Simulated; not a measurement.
Input (MP2/6-31G*):

Input for the program:
```yaml
crystal:
  periodic: [false, false, false]
  atoms:
    - {symbol: B, position_ang: [0.01974300, 0.02974700, -1.71195300]}
    - {symbol: Na, position_ang: [-0.01462400, -0.02203400, 1.26806900]}
    - {symbol: H, position_ang: [1.21694800, 0.03048900, -1.78254700]}
    - {symbol: H, position_ang: [-0.57698100, 1.06745600, -1.78521600]}
    - {symbol: H, position_ang: [-0.57782100, -1.00430400, -1.82122500]}
basis:
  gaussian:
    orbitals: 6-31G*
total_charge: -1
magnetization: {spin_polarized: false}
correlation: {method: mp2, electrons: outside_noble_gas}
relax: {f_tol: 0.003, max_steps: 120}
```

Output:

```
Functional definition: HF
these checks for a lower state are left out or cut short: cluster_reference
integrals: 0.01 GiB planned
426 factors; integrals over basis functions are off by at most 5.2e-4 eV
mean field: 0.06 GiB planned
mean field evaluation 1: about -5119.7371 eV, gradient 1.9e1 eV
mean field evaluation 2: about -5119.7374 eV, gradient 1.9e1 eV
mean field evaluation 4: about -5121.5942 eV, gradient 1.5e0 eV
mean field evaluation 8: about -5121.6104 eV, gradient 8.0e-4 eV
mean field -5121.61040482 eV, -188.2157108248 hartree, gradient 8.5e-7 eV, S^2 0.000000; 0 other end points of the search recorded, 0 dependent functions left out; unrestricted orbitals would lower it
6 core orbitals not correlated
reference -5121.61040482 eV, -188.2157108248 hartree; 4, 4 occupied and 30, 30 virtual orbitals, 426 factors
densities: 0.05 GiB planned
second order -2.79670026 eV of doubles, -0.00000000 eV of singles
the calculation of the forces begins
relax step   1: F+E_penalty+E_count = -5124.40710508 eV  Δ(F+E_penalty+E_count) = +0.000e0 eV  max|allowed force component| = 2.757e-1 eV/Å  Δτ_max = 0.0000 Å  (31 SCF iters, accepted)
these checks for a lower state are left out or cut short: starts, cluster_reference, orbital_swaps, neighbouring_geometries, increment
integrals: 0.01 GiB planned
426 factors; integrals over basis functions are off by at most 5.1e-4 eV
mean field: 0.06 GiB planned
mean field evaluation 16: about -5121.5698 eV, gradient 3.0e-2 eV
mean field -5121.56954921 eV, -188.2142094091 hartree, gradient 2.8e-6 eV, S^2 0.000000; 0 other end points of the search recorded, 0 dependent functions left out; unrestricted orbitals would lower it
6 core orbitals not correlated
reference -5121.56954921 eV, -188.2142094091 hartree; 4, 4 occupied and 30, 30 virtual orbitals, 426 factors
densities: 0.05 GiB planned
second order -2.84002201 eV of doubles, -0.00000000 eV of singles
the calculation of the forces begins
relax step   2: F+E_penalty+E_count = -5124.40957122 eV  Δ(F+E_penalty+E_count) = -2.466e-3 eV  max|allowed force component| = 1.784e-1 eV/Å  Δτ_max = 0.0528 Å  (27 SCF iters, accepted)
these checks for a lower state are left out or cut short: starts, cluster_reference, orbital_swaps, neighbouring_geometries, increment
integrals: 0.01 GiB planned
426 factors; integrals over basis functions are off by at most 5.2e-4 eV
mean field: 0.06 GiB planned
mean field evaluation 32: about -5121.5851 eV, gradient 2.1e-6 eV
mean field -5121.58508657 eV, -188.2147803964 hartree, gradient 2.1e-6 eV, S^2 0.000000; 0 other end points of the search recorded, 0 dependent functions left out; unrestricted orbitals would lower it
6 core orbitals not correlated
reference -5121.58508657 eV, -188.2147803964 hartree; 4, 4 occupied and 30, 30 virtual orbitals, 426 factors
densities: 0.05 GiB planned
second order -2.82786291 eV of doubles, -0.00000000 eV of singles
the calculation of the forces begins
relax step   3: F+E_penalty+E_count = -5124.41294948 eV  Δ(F+E_penalty+E_count) = -3.378e-3 eV  max|allowed force component| = 2.503e-2 eV/Å  Δτ_max = 0.0184 Å  (27 SCF iters, accepted)
these checks for a lower state are left out or cut short: starts, cluster_reference, orbital_swaps, neighbouring_geometries, increment
integrals: 0.01 GiB planned
426 factors; integrals over basis functions are off by at most 5.2e-4 eV
mean field: 0.06 GiB planned
mean field -5121.58215945 eV, -188.2146728269 hartree, gradient 2.4e-6 eV, S^2 0.000000; 0 other end points of the search recorded, 0 dependent functions left out; unrestricted orbitals would lower it
6 core orbitals not correlated
reference -5121.58215945 eV, -188.2146728269 hartree; 4, 4 occupied and 30, 30 virtual orbitals, 426 factors
densities: 0.05 GiB planned
second order -2.83110433 eV of doubles, -0.00000000 eV of singles
the calculation of the forces begins
relax step   4: F+E_penalty+E_count = -5124.41326379 eV  Δ(F+E_penalty+E_count) = -3.143e-4 eV  max|allowed force component| = 1.678e-2 eV/Å  Δτ_max = 0.0111 Å  (30 SCF iters, accepted)
these checks for a lower state are left out or cut short: starts, cluster_reference, orbital_swaps, neighbouring_geometries, increment
integrals: 0.01 GiB planned
426 factors; integrals over basis functions are off by at most 5.2e-4 eV
mean field: 0.06 GiB planned
mean field -5121.57047516 eV, -188.2142434369 hartree, gradient 2.3e-6 eV, S^2 0.000000; 0 other end points of the search recorded, 0 dependent functions left out; unrestricted orbitals would lower it
6 core orbitals not correlated
reference -5121.57047516 eV, -188.2142434369 hartree; 4, 4 occupied and 30, 30 virtual orbitals, 426 factors
densities: 0.05 GiB planned
second order -2.84304580 eV of doubles, -0.00000000 eV of singles
the calculation of the forces begins
relax step   5: F+E_penalty+E_count = -5124.41352096 eV  Δ(F+E_penalty+E_count) = -2.572e-4 eV  max|allowed force component| = 4.848e-3 eV/Å  Δτ_max = 0.0234 Å  (27 SCF iters, accepted)
these checks for a lower state are left out or cut short: starts, cluster_reference, orbital_swaps, neighbouring_geometries, increment
integrals: 0.01 GiB planned
426 factors; integrals over basis functions are off by at most 5.2e-4 eV
mean field: 0.06 GiB planned
mean field -5121.57003027 eV, -188.2142270875 hartree, gradient 6.1e-6 eV, S^2 0.000000; 0 other end points of the search recorded, 0 dependent functions left out; unrestricted orbitals would lower it
6 core orbitals not correlated
reference -5121.57003027 eV, -188.2142270875 hartree; 4, 4 occupied and 30, 30 virtual orbitals, 426 factors
densities: 0.05 GiB planned
second order -2.84349260 eV of doubles, -0.00000000 eV of singles
the calculation of the forces begins
relax step   6: F+E_penalty+E_count = -5124.41352287 eV  Δ(F+E_penalty+E_count) = -1.904e-6 eV  max|allowed force component| = 2.189e-4 eV/Å  Δτ_max = 0.0003 Å  (18 SCF iters, accepted)
these checks for a lower state are left out or cut short: cluster_reference
integrals: 0.01 GiB planned
426 factors; integrals over basis functions are off by at most 5.2e-4 eV
mean field: 0.06 GiB planned
mean field evaluation 64: about -5119.6799 eV, gradient 1.8e1 eV
mean field -5121.57003027 eV, -188.2142270875 hartree, gradient 6.1e-6 eV, S^2 0.000000; 1 other end points of the search recorded, 0 dependent functions left out; unrestricted orbitals would lower it
6 core orbitals not correlated
reference -5121.57003027 eV, -188.2142270875 hartree; 4, 4 occupied and 30, 30 virtual orbitals, 426 factors
densities: 0.05 GiB planned
second order -2.84349260 eV of doubles, -0.00000000 eV of singles
the calculation of the forces begins
Total energy: -5124.41352287 eV, -188.3187235131 hartree
Atom 0 at     0.019251     0.029006    -1.669319 Å, force    -0.000001    -0.000001     0.000034 eV/Å
Atom 1 at    -0.014106    -0.021254     1.223180 Å, force     0.000000     0.000000    -0.000007 eV/Å
Atom 2 at     1.217558     0.030476    -1.781788 Å, force    -0.000219     0.000000    -0.000012 eV/Å
Atom 3 at    -0.577298     1.067979    -1.784459 Å, force     0.000110    -0.000190    -0.000011 eV/Å
Atom 4 at    -0.578139    -1.004853    -1.820486 Å, force     0.000110     0.000190    -0.000005 eV/Å
Dipole moment:     0.007534     0.011352    -0.653331 e Å
Checks for a lower state left out: cluster_reference
```

The dipole moment of an ion depends on the origin.

The geometry given is a B3LYP-D3(BJ)/def2-TZVP minimum.
